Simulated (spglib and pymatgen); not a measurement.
# CeSi structure problem

Input:

```
CeSi
1.0
    8.27128     0.00000     0.00000
    0.00000     3.96364     0.00000
    0.00000     0.00000     5.96541
Ce Si
4 4
Direct
  0.17978   0.25000   0.38516
  0.82022   0.75000   0.61484
  0.32022   0.75000   0.88516
  0.67978   0.25000   0.11484
  0.03333   0.25000   0.88510
  0.96667   0.75000   0.11490
  0.46667   0.75000   0.38510
  0.53333   0.25000   0.61490
```

**Question.** Determine the space group and list the independent atoms.

**Answer.** Orthorhombic, point group mmm, Pearson symbol oP8; the primitive cell holds 8 atoms. Sites, in one of the equivalent choices of origin:

Space group Pnma (No. 62); a = 8.271 Å, b = 3.964 Å, c = 5.965 Å, α = β = γ = 90.00°

```tsv
atom	site	symmetry	x	y	z
Ce	4c	.m.	0.1798	0.2500	0.3852
Si	4c	.m.	0.0333	0.2500	0.8851
```

Coordinates from mp-21115 of the Materials Project (computed, not measured). Worked out with spglib and pymatgen to 0.01 Å.
